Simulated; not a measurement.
# S on Cu(100): change of the work function, part 3 of 4

Wanted: Δφ(θ) for S/Cu(100), starting from the hollow site.

Plane-wave DFT, PBE, built-in PAW (set soft_1); PAW set soft_1.

So far, work function, upper face (eV): step 2 (the clean slab) 4.57; step 3 (37 atoms, coverage 0.111 ML, cell 3x3) 4.87.

## (4) The covered slab, k-mesh 6×6×1, coverage 0.25 ML

System of this step: Cu16S (S/Cu(100)). The cell holds 17 atoms: 16 Cu and 1 S. Its edges and angles: a = 5.105 Å, b = 5.105 Å, c = 25.059 Å, α = 90.0°, β = 90.0°, γ = 90.0°. Vacuum lies along c.

Another coverage, to see how the dipoles act on each other as their distance changes.

input.yaml

```yaml
crystal:
  lattice:
    - [5.1053109602, 0.0, 0.0]
    - [0.0, 5.1053109602, 0.0]
    - [0.0, 0.0, 25.0591172588]
  atoms:
    - { symbol: Cu, position: [0.25, 0.25, 0.3591507198] }
    - { symbol: Cu, position: [0.0, 0.0, 0.4311803919] }
    - { symbol: Cu, position: [0.25, 0.25, 0.5044216815] }
    - { symbol: Cu, position: [0.0, 0.0, 0.5752661655] }
    - { symbol: Cu, position: [0.25, 0.75, 0.3591507198] }
    - { symbol: Cu, position: [0.0, 0.5, 0.4311803919] }
    - { symbol: Cu, position: [0.25, 0.75, 0.5044216815] }
    - { symbol: Cu, position: [0.0, 0.5, 0.5752661655] }
    - { symbol: Cu, position: [0.75, 0.25, 0.3591507198] }
    - { symbol: Cu, position: [0.5, 0.0, 0.4311803919] }
    - { symbol: Cu, position: [0.75, 0.25, 0.5044216815] }
    - { symbol: Cu, position: [0.5, 0.0, 0.5752661655] }
    - { symbol: Cu, position: [0.75, 0.75, 0.3591507198] }
    - { symbol: Cu, position: [0.5, 0.5, 0.4311803919] }
    - { symbol: Cu, position: [0.75, 0.75, 0.5044216815] }
    - { symbol: Cu, position: [0.5, 0.5, 0.5752661655] }
    - { symbol: S, position: [0.25, 0.25, 0.6408492802] }
kpoints:
  mp_grid: { grid: [6, 6, 1] }
hamiltonian:
  xc: pbe
  pseudopotentials: { kind: paw, paw: { folder: soft_1 } }
scf:
  occupations: { method: fermi_dirac, width: 0.1 }
  convergence: { dr2_threshold: 1.0e-08 }
efield:
  axis: 3
  dipole_correction: true
  ramp_position: 0.97
  ramp_width: 0.06
relax:
  f_tol: 0.02
  max_steps: 60
  constraints: [{ sites: [0, 1, 4, 5, 8, 9, 12, 13] }]
output:
  dos: { projected: true, e_range: [-8, 4] }
  write_potential: true
  write_density: true
  volumetric_format: npy
  elf: true
```

Command:

```console
> dft run input.yaml --threads 4 --pin off --max-ram 16384MiB --backend cpu --events-out ev --progress --plain --runs-dir out
```

Numbers of over 12 decimals in the logs are rounded to 6 here.

The program printed:

```text
[...]
Crystal: 17 atoms, lattice volume = 653.146 Å³
Basis set: ecut = 420 eV, 12683 PW (Γ), exchange–correlation on 72×72×360 points (8 copies of the dense FFT grid, shifted against one another)
Bands: 186, of which v1, the nominal top of the filled ones, is band 155 counted from 1 (154 counted from 0)
Symmetry: 8 space group operations
[...]
k-points: 10 of 36
[...]
SCF iter   1: F=—  HF=-106915.523504 eV  |F-HF|=—  |Δ(HF+E_count)|=         —  Δρ=1.38e-1  dr2=7.97e1  ethr=3.10e-3  p=-0.000 e·Å  D=-1.05e-5 V/Å  ΔV_dip=0.00 eV  dr2_dipole=6.75e-1  V_vac-E_F(+/−)=4.40/4.40 eV  ⟨swp⟩=9.8  Hψ=8991  notcnv=0  defer=70
[...]
SCF iter  16: F=-106901.778585 eV  HF=-106901.778585 eV  |F-HF|=1.50e-8  |Δ(HF+E_count)|=   5.76e-8  Δρ=9.72e-7  dr2=4.08e-9  ethr=3.23e-12  p=-0.137 e·Å  D=-3.81e-2 V/Å  ΔV_dip=0.95 eV  dr2_dipole=3.27e-10  V_vac-E_F(+/−)=5.48/4.53 eV  ⟨swp⟩=16.5  Hψ=15357  notcnv=0
SCF 1 converged in 16 iterations: F = -106901.778585 eV  dr2 = 4.08e-9
[...]
relax step   1: F+E_penalty+E_count = -106901.77858514 eV  Δ(F+E_penalty+E_count) = +0.000e0 eV  max|allowed force component| = 1.889e0 eV/Å  Δτ_max = 0.0000 Å  (16 SCF iters, accepted)
[...]
SCF iter  11: F=-106901.983574 eV  HF=-106901.983574 eV  |F-HF|=1.02e-7  |Δ(HF+E_count)|=   6.99e-8  Δρ=7.67e-7  dr2=4.16e-9  ethr=3.23e-12  p=-0.113 e·Å  D=-3.13e-2 V/Å  ΔV_dip=0.78 eV  dr2_dipole=9.55e-10  V_vac-E_F(+/−)=5.31/4.53 eV  ⟨swp⟩=15.2  Hψ=13493  notcnv=0
SCF 2 converged in 11 iterations: F = -106901.983574 eV  dr2 = 4.16e-9
relax step   2: F+E_penalty+E_count = -106901.98357437 eV  Δ(F+E_penalty+E_count) = -2.050e-1 eV  max|allowed force component| = 1.108e0 eV/Å  Δτ_max = 0.1157 Å  (11 SCF iters, accepted)
SCF iter   1: F=—  HF=-106902.103369 eV  |F-HF|=—  |Δ(HF+E_count)|=         —  Δρ=3.37e-3  dr2=1.33e-1  ethr=4.57e-4  p=-0.113 e·Å  D=-3.13e-2 V/Å  ΔV_dip=0.78 eV  dr2_dipole=4.33e-2  V_vac-E_F(+/−)=5.28/4.50 eV  ⟨swp⟩=4.9  Hψ=4779  notcnv=0  defer=180
[...]
SCF iter  12: F=-106902.091423 eV  HF=-106902.091423 eV  |F-HF|=2.55e-8  |Δ(HF+E_count)|=   3.79e-8  Δρ=6.24e-7  dr2=2.45e-9  ethr=3.23e-12  p=-0.086 e·Å  D=-2.38e-2 V/Å  ΔV_dip=0.60 eV  dr2_dipole=2.90e-10  V_vac-E_F(+/−)=5.12/4.52 eV  ⟨swp⟩=8.2  Hψ=11029  notcnv=0
SCF 3 converged in 12 iterations: F = -106902.091423 eV  dr2 = 2.45e-9
relax step   3: F+E_penalty+E_count = -106902.09142316 eV  Δ(F+E_penalty+E_count) = -1.078e-1 eV  max|allowed force component| = 1.141e-1 eV/Å  Δτ_max = 0.1372 Å  (12 SCF iters, accepted)
SCF iter   1: F=—  HF=-106902.094185 eV  |F-HF|=—  |Δ(HF+E_count)|=         —  Δρ=9.33e-4  dr2=3.39e-3  ethr=1.38e-5  p=-0.086 e·Å  D=-2.38e-2 V/Å  ΔV_dip=0.60 eV  dr2_dipole=3.98e-4  V_vac-E_F(+/−)=5.12/4.52 eV  ⟨swp⟩=3.0  Hψ=3677  notcnv=0  defer=185
[...]
SCF iter  10: F=-106902.093598 eV  HF=-106902.093598 eV  |F-HF|=9.12e-8  |Δ(HF+E_count)|=   3.71e-8  Δρ=7.28e-7  dr2=2.13e-9  ethr=3.23e-12  p=-0.088 e·Å  D=-2.44e-2 V/Å  ΔV_dip=0.61 eV  dr2_dipole=1.60e-11  V_vac-E_F(+/−)=5.13/4.52 eV  ⟨swp⟩=13.2  Hψ=12628  notcnv=0
SCF 4 converged in 10 iterations: F = -106902.093598 eV  dr2 = 2.13e-9
relax step   4: F+E_penalty+E_count = -106902.09359767 eV  Δ(F+E_penalty+E_count) = -2.175e-3 eV  max|allowed force component| = 1.934e-2 eV/Å  Δτ_max = 0.0133 Å  (10 SCF iters, accepted)
[...]
SCF converged after 10 iterations
Free energy (F): -106902.093598 eV
[...]
Internal energy: -106901.886861 eV  (E = F + TS)
E sigma→0 (E₀):  -106901.990229 eV
Entropy (-TS):   -0.206736 eV (-12.161 meV/atom)
Fermi energy:    1.673886 eV
Dipole field:    D = -0.024439 V/Å  (p = -0.088213 e·Å, saw-weighted, corrected)
Work function:   Φ+ = 5.1340 eV   Φ− = 4.5216 eV
[...]
--- Forces (eV/Å), atoms counted from 1 ---
  atom   1  Cu    -0.00000000     0.00000000     0.14782660
  atom   2  Cu    -0.06854513    -0.06854513    -0.12667990
  atom   3  Cu    -0.00000000     0.00000000     0.01933523
  atom   4  Cu     0.01096080     0.01096080     0.00149317
  atom   5  Cu     0.00000000     0.00000000     0.09948735
  atom   6  Cu    -0.06854513     0.06854513    -0.12667990
  atom   7  Cu     0.00000000     0.00000000    -0.00365006
  atom   8  Cu     0.01096080    -0.01096080     0.00149317
  atom   9  Cu     0.00000000     0.00000000     0.09948735
  atom  10  Cu     0.06854513    -0.06854513    -0.12667990
  atom  11  Cu    -0.00000000     0.00000000    -0.00365006
  atom  12  Cu    -0.01096080     0.01096080     0.00149317
  atom  13  Cu     0.00000000     0.00000000     0.16319695
  atom  14  Cu     0.06854513     0.06854513    -0.12667990
  atom  15  Cu    -0.00000000     0.00000000    -0.00436728
  atom  16  Cu    -0.01096080    -0.01096080     0.00149317
  atom  17  S     -0.00000000     0.00000000    -0.01692700
  max |Σ_I F_I| component: 7.84e-6 eV/Å
--- Band table (eV; the first three rows and the last of 10) ---
  k-point 0: bands = [... 151 lower, 1.2154, 1.2154, 1.2854, 1.3521, 1.4213, 1.4851, 1.6294, 1.6294, ... 27 higher]
  k-point 1: bands = [... 151 lower, 0.6912, 0.8086, 1.4353, 1.5595, 1.6475, 1.8925, 2.0429, 2.8511, ... 27 higher]
  k-point 2: bands = [... 151 lower, 0.8148, 0.9445, 1.8713, 1.8774, 2.0369, 2.3076, 2.6500, 3.0961, ... 27 higher]
  k-point 9: bands = [... 151 lower, 0.4111, 0.4677, 1.0780, 1.0780, 1.4362, 1.8189, 2.7398, 2.7398, ... 27 higher]
--- Relaxed structure (4 steps of the walk, 4 accepted, 0 SCFs on fresh bases) ---
  F+E_penalty+E_count = -106902.09359767 eV   max|allowed force component| = 1.934e-2 eV/Å
  atoms:
    - { symbol: Cu, position: [0.25, 0.25, 0.359151] }
    - { symbol: Cu, position: [0.0, 0.0, 0.4311803919] }
    - { symbol: Cu, position: [0.25, 0.25, 0.502139] }
    - { symbol: Cu, position: [-0.00332875, -0.00332875, 0.577205] }
    - { symbol: Cu, position: [0.25, 0.750000, 0.359151] }
    - { symbol: Cu, position: [0.0, 0.5, 0.4311803919] }
    - { symbol: Cu, position: [0.25, 0.750000, 0.503795] }
    - { symbol: Cu, position: [-0.00332875, 0.503329, 0.577205] }
    - { symbol: Cu, position: [0.750000, 0.25, 0.359151] }
    - { symbol: Cu, position: [0.5, 0.0, 0.4311803919] }
    - { symbol: Cu, position: [0.750000, 0.25, 0.503795] }
    - { symbol: Cu, position: [0.503329, -0.00332875, 0.577205] }
    - { symbol: Cu, position: [0.750000, 0.750000, 0.359151] }
    - { symbol: Cu, position: [0.5, 0.5, 0.4311803919] }
    - { symbol: Cu, position: [0.750000, 0.750000, 0.506766] }
    - { symbol: Cu, position: [0.503329, 0.503329, 0.577205] }
    - { symbol: S, position: [0.25, 0.25, 0.631286] }
```

Wall time 3.9 min (4 threads of Arm Neoverse V1, shared host); peak memory 3.1 GiB; 15 min of CPU time.

Step by step:

| step | energy less that of the first step (eV) | largest force component (eV/Å) |
| --- | --- | --- |
| 1 | 0.0000 | 1.8891 |
| 2 | -0.2050 | 1.1076 |
| 3 | -0.3128 | 0.1141 |
| 4 | -0.3150 | 0.0193 |

The run keeps the 8 symmetry operations that it works with, so distortions that break them were not tested.

The atoms that moved most (Å):

| atom | dx | dy | dz | length |
| --- | --- | --- | --- | --- |
| S17 | 0.000 | 0.000 | -0.240 | 0.240 |
| Cu15 | 0.000 | 0.000 | 0.059 | 0.059 |
| Cu3 | 0.000 | 0.000 | -0.057 | 0.057 |
| Cu4 | -0.017 | -0.017 | 0.049 | 0.054 |
| Cu12 | 0.017 | -0.017 | 0.049 | 0.054 |
| Cu8 | -0.017 | 0.017 | 0.049 | 0.054 |
| Cu16 | 0.017 | 0.017 | 0.049 | 0.054 |
| Cu7 | 0.000 | 0.000 | -0.016 | 0.016 |

The relaxed structure:

```cif
data_structure
_symmetry_space_group_name_H-M 'P 1'
_symmetry_Int_Tables_number 1
_cell_length_a 5.1053
_cell_length_b 5.1053
_cell_length_c 25.0591
_cell_angle_alpha 90.000
_cell_angle_beta 90.000
_cell_angle_gamma 90.000
_cell_volume 653.15
loop_
_atom_site_label
_atom_site_type_symbol
_atom_site_fract_x
_atom_site_fract_y
_atom_site_fract_z
_atom_site_occupancy
Cu1 Cu 0.25000 0.25000 0.35915 1
Cu2 Cu 0.00000 0.00000 0.43118 1
Cu3 Cu 0.25000 0.25000 0.50214 1
Cu4 Cu 0.99667 0.99667 0.57721 1
Cu5 Cu 0.25000 0.75000 0.35915 1
Cu6 Cu 0.00000 0.50000 0.43118 1
Cu7 Cu 0.25000 0.75000 0.50379 1
Cu8 Cu 0.99667 0.50333 0.57721 1
Cu9 Cu 0.75000 0.25000 0.35915 1
Cu10 Cu 0.50000 0.00000 0.43118 1
Cu11 Cu 0.75000 0.25000 0.50379 1
Cu12 Cu 0.50333 0.99667 0.57721 1
Cu13 Cu 0.75000 0.75000 0.35915 1
Cu14 Cu 0.50000 0.50000 0.43118 1
Cu15 Cu 0.75000 0.75000 0.50677 1
Cu16 Cu 0.50333 0.50333 0.57721 1
S17 S 0.25000 0.25000 0.63129 1
```

Numbers from this step:

```
energy at zero smearing        : -106901.9902 eV
work function, upper face      : 5.134 eV
work function, lower face      : 4.522 eV
dipole along the normal        : -0.08821 e·Å
step between the vacuum levels : 0.6124 eV
```

The density of states has structure finer than the step of the table below, so its rows give means over 0.5 eV, whole bins alone (the curve runs from -8 to 1.98 eV). Peaks (eV: height): -3.43: 83.3, -2.83: 105, -2.74: 80.0, -2.41: 93.9, -2.23: 81.8, -1.86: 81.8, -1.62: 79.6.

Table of density of states by energy, zero at the Fermi level; means over each step:

| energy (eV) | density of states (states/eV a cell) |
| --- | --- |
| -7.5 | 1.22 |
| -7.0 | 2.26 |
| -6.5 | 2.87 |
| -6.0 | 3.56 |
| -5.5 | 5.18 |
| -5.0 | 11.6 |
| -4.5 | 17.8 |
| -4.0 | 34.8 |
| -3.5 | 38.1 |
| -3.0 | 52.6 |
| -2.5 | 57.0 |
| -2.0 | 66.8 |
| -1.5 | 43.2 |
| -1.0 | 10.3 |
| -0.5 | 5.26 |
| 0.0 | 6.64 |
| 0.5 | 5.29 |
| 1.0 | 4.54 |
| 1.5 | 4.83 |

Projected DOS per atom over height of the atomic layer and energy from the Fermi level. Layers: Cu4 Cu4 Cu4 Cu4 S from below.

Ten even steps from '0' (0.02 states/eV) to '9' (5.78 states/eV), each cell a mean:
```
00000
00000
00000
00000
00000
00000
00001
53321
96760
85570
55661
34441
23331
14320
02112
00113
00001
00000
00000
00000
00000
00000
```
Columns: height of the atomic layer (Å) from 9 to 15.8 (not evenly spaced); rows upwards: energy from the Fermi level (eV) from -7.96 to 1.95.

ELF in the ca plane at fractional y = 0.250, with atoms of Cu and S within 0.2 Å of it. It is the smooth field of the valence electrons, not physical close to the nuclei.

Values, 8 rows by 16 columns, each cell a mean:
```
0.12 0.18 0.19 0.23 0.24 0.18 0.21 0.21 0.22 0.20 0.06 0.01 0.00 0.00 0.00 0.00
0.11 0.21 0.30 0.21 0.20 0.34 0.19 0.22 0.11 0.02 0.00 0.00 0.00 0.00 0.00 0.00
0.11 0.18 0.23 0.21 0.21 0.24 0.18 0.22 0.13 0.04 0.01 0.00 0.00 0.00 0.00 0.00
0.13 0.20 0.22 0.24 0.25 0.20 0.23 0.21 0.31 0.35 0.12 0.01 0.00 0.00 0.00 0.00
0.11 0.17 0.19 0.24 0.24 0.18 0.20 0.26 0.70 0.80 0.44 0.05 0.00 0.00 0.00 0.00
0.10 0.21 0.30 0.21 0.20 0.34 0.16 0.33 0.43 0.72 0.63 0.09 0.00 0.00 0.00 0.00
0.10 0.18 0.23 0.22 0.21 0.25 0.16 0.32 0.57 0.78 0.60 0.08 0.00 0.00 0.00 0.00
0.12 0.20 0.22 0.24 0.26 0.20 0.22 0.23 0.61 0.71 0.34 0.04 0.00 0.00 0.00 0.00
```
Columns run along c (16.0 Å, from fractional 0.29 to 0.92 of the cell), rows up along a (5.1 Å). Atoms in or near the plane, at fractional coordinates: Cu at (0.36, 0.25), Cu at (0.50, 0.25), Cu at (0.36, 0.75), Cu at (0.50, 0.75), S at (0.63, 0.25).

Electrostatic potential energy in the ca plane at fractional y = 0.250, with atoms of Cu and S within 0.2 Å of it. With pseudopotentials it is smooth inside the atoms' cores, unlike the true potential.

Values in eV, 8 rows by 16 columns, each cell a mean:
```
  5  -4  -9   2   2 -11  -2   2   4   6   7   7   7   7   7   7
  5 -29 -41   2  -1 -48 -20   4   5   6   7   7   7   7   7   7
  5 -22 -34   2   0 -40 -15   4   5   6   7   7   7   7   7   7
  6   1  -2   2   2  -3   1   2   4   6   7   7   7   7   7   7
  5  -4  -9   2   2 -12  -2   2  -8  -4   6   7   7   7   7   7
  5 -29 -42   2  -2 -49 -18   2 -31 -23   6   7   7   7   7   7
  5 -23 -34   2   0 -41 -14   2 -28 -19   6   7   7   7   7   7
  6   1  -2   2   2  -3   1   1  -2   2   6   7   7   7   7   7
```
Columns run along c (16.0 Å, from fractional 0.29 to 0.92 of the cell; values clipped at the 3rd and 97th percentile), rows up along a (5.1 Å). Atoms in or near the plane, at fractional coordinates: Cu at (0.36, 0.25), Cu at (0.50, 0.25), Cu at (0.36, 0.75), Cu at (0.50, 0.75), S at (0.63, 0.25).

Valence density in the ca plane at fractional y = 0.250, with atoms of Cu and S within 0.2 Å of it. It is the smooth field of the valence electrons, not physical close to the nuclei.

Values in e/Å³, 8 rows by 16 columns, each cell a mean:
```
 0  0  1  0  0  1  0  0  0  0  0  0  0  0  0  0
 0  7 17  0  0 20  3  0  0  0  0  0  0  0  0  0
 0  4  9  0  0 11  2  0  0  0  0  0  0  0  0  0
 0  0  0  0  0  0  0  0  0  0  0  0  0  0  0  0
 0  0  1  0  0  1  0  0  1  0  0  0  0  0  0  0
 0  7 17  0  0 21  3  0  1  1  0  0  0  0  0  0
 0  4  9  0  0 12  2  0  1  1  0  0  0  0  0  0
 0  0  0  0  0  0  0  0  0  0  0  0  0  0  0  0
```
Columns run along c (16.0 Å, from fractional 0.29 to 0.92 of the cell), rows up along a (5.1 Å). Atoms in or near the plane, at fractional coordinates: Cu at (0.36, 0.25), Cu at (0.50, 0.25), Cu at (0.36, 0.75), Cu at (0.50, 0.75), S at (0.63, 0.25).

The relaxation took 4 steps and lowered the energy by 0.32 eV; the largest force on the free atoms ends at 0.019 eV/Å.

By hand: a sheet of dipoles makes a step −p/(ε₀A) in the electron's potential. With e/ε₀ = 180.95 V·Å, p = -0.08821 e·Å and A = 26.06 Å², that is −180.95 × (-0.08821) / 26.06 = +0.612 eV, and the two vacuum levels of the run differ by +0.612 eV.

The covered face has 5.13 eV, +0.56 eV against the clean one; the bare back face has moved by -0.06 eV, a measure of how thin the slab is.

## (5) The covered slab, k-mesh 6×6×1, coverage 0.5 ML

System of this step: Cu8S (S/Cu(100)). The cell holds 18 atoms: 16 Cu and 2 S. Its edges and angles: a = 5.105 Å, b = 5.105 Å, c = 25.059 Å, α = 90.0°, β = 90.0°, γ = 90.0°. Vacuum lies along c.

Another coverage, to see how the dipoles act on each other as their distance changes.

Edit input.yaml of step 4 so:

```diff
@@ -23,2 +23,3 @@
     - { symbol: S, position: [0.25, 0.25, 0.6408492802] }
+    - { symbol: S, position: [0.75, 0.75, 0.6408492802] }
 kpoints:
```

The program printed:

```text
[...]
Crystal: 18 atoms, lattice volume = 653.146 Å³
Basis set: ecut = 420 eV, 12683 PW (Γ), exchange–correlation on 72×72×360 points (8 copies of the dense FFT grid, shifted against one another)
Bands: 190, of which v1, the nominal top of the filled ones, is band 158 counted from 1 (157 counted from 0)
Symmetry: 16 space group operations
[...]
- { symbol: Cu, position: [0, 0.5, 0.578144] }
[...]
- { symbol: Cu, position: [0.750000, 0.750000, 0.359151] }
    - { symbol: Cu, position: [0.5, 0.5, 0.4311803919] }
    - { symbol: Cu, position: [0.750000, 0.750000, 0.504443] }
    - { symbol: Cu, position: [0.5, 0.5, 0.578144] }
    - { symbol: S, position: [0.25, 0.25, 0.632728] }
    - { symbol: S, position: [0.750000, 0.750000, 0.632728] }
[key lines of the parts left out:]
SCF converged after 11 iterations
Free energy (F): -107804.935825 eV
Fermi energy:    1.800336 eV
Dipole field:    D = -0.042286 V/Å  (p = -0.152630 e·Å, saw-weighted, corrected)
Work function:   Φ+ = 5.6093 eV   Φ− = 4.5497 eV
```

Wall time 3.9 min (4 threads); peak memory 3.1 GiB.

(Part 3 of 4 ends here.)

[Logs are printed without paths, hosts, clocks, repeated set-up lines and the standing remarks that a program may print on its own settings, such as how far it seeks lower states.]

[Hosts, paths, dates, database ids (printed as entryN), source tags and the programs' standing remarks are cut or masked in the printed files.]

[Maps of the electrostatic potential energy from the program leave out the sawtooth potential of an applied field or a dipole correction, so their vacuum need not be flat; planar profiles and work functions include it.]

[The density of states shown here was stored with 400 of the rows of the run's finer table, so its peaks can read low, often by over a quarter, or be missed, and its means over a window can be off by a tenth or more.]
